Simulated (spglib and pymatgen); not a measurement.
Space group P4/nmm, origin choice 1 (No. 129); a = 4.5103 Å, b = 4.5103 Å, c = 8.2678 Å, α = 90.00°, β = 90.00°, γ = 90.00°

| atom | site | symmetry | x | y | z |
|---|---|---|---|---|---|
| Pr | 2c | 4mm | 0.5000 | 0.0000 | 0.2396 |
| Te | 2c | 4mm | 0.0000 | 0.5000 | 0.3643 |
| Cl | 2a | -4m2 | 0.0000 | 0.0000 | 0.0000 |

In a 2×2×2 supercell of the conventional cell, repeated periodically, the Cl atom at (0.0000, 0.0000, 0.0000) of the first cell is replaced by Sc; no atom relaxes.

Question: Give the symmetry of the changed crystal and its independent sites.

Answer: Tetragonal, point group -42m (order 8, from 16), Pearson symbol tP48. Geometry alone; nothing is said of energy. Sites in one of the equivalent settings:

Space group P-4m2 (No. 115); a = b = 9.021 Å, c = 16.536 Å, α = β = γ = 90.00°

```json
[
 {"atom": "Pr", "site": "4j", "symmetry": ".m.", "x": "0.0000", "y": "0.2500", "z": "0.3802"},
 {"atom": "Pr", "site": "4j", "symmetry": ".m.", "x": "0.2500", "y": "0.0000", "z": "0.1198"},
 {"atom": "Pr", "site": "4k", "symmetry": ".m.", "x": "0.5000", "y": "0.2500", "z": "0.3802"},
 {"atom": "Pr", "site": "4k", "symmetry": ".m.", "x": "0.2500", "y": "0.5000", "z": "0.1198"},
 {"atom": "Te", "site": "4j", "symmetry": ".m.", "x": "0.0000", "y": "0.2500", "z": "0.1821"},
 {"atom": "Te", "site": "4j", "symmetry": ".m.", "x": "0.2500", "y": "0.0000", "z": "0.3179"},
 {"atom": "Te", "site": "4k", "symmetry": ".m.", "x": "0.5000", "y": "0.2500", "z": "0.1821"},
 {"atom": "Te", "site": "4k", "symmetry": ".m.", "x": "0.2500", "y": "0.5000", "z": "0.3179"},
 {"atom": "Sc", "site": "1a", "symmetry": "-4m2", "x": "0.0000", "y": "0.0000", "z": "0.0000"},
 {"atom": "Cl", "site": "1d", "symmetry": "-4m2", "x": "0.0000", "y": "0.0000", "z": "0.5000"},
 {"atom": "Cl", "site": "2g", "symmetry": "2mm.", "x": "0.0000", "y": "0.5000", "z": "0.0000"},
 {"atom": "Cl", "site": "2g", "symmetry": "2mm.", "x": "0.0000", "y": "0.5000", "z": "0.5000"},
 {"atom": "Cl", "site": "1b", "symmetry": "-4m2", "x": "0.5000", "y": "0.5000", "z": "0.0000"},
 {"atom": "Cl", "site": "1c", "symmetry": "-4m2", "x": "0.5000", "y": "0.5000", "z": "0.5000"},
 {"atom": "Cl", "site": "4h", "symmetry": "..2", "x": "0.2500", "y": "0.2500", "z": "0.0000"},
 {"atom": "Cl", "site": "4i", "symmetry": "..2", "x": "0.2500", "y": "0.2500", "z": "0.5000"}
]
```

The structure is the DFT-relaxed one (GGA, GGA+U or r2SCAN) of Materials Project entry mp-1018941. Worked out with spglib and pymatgen to 0.01 Å.
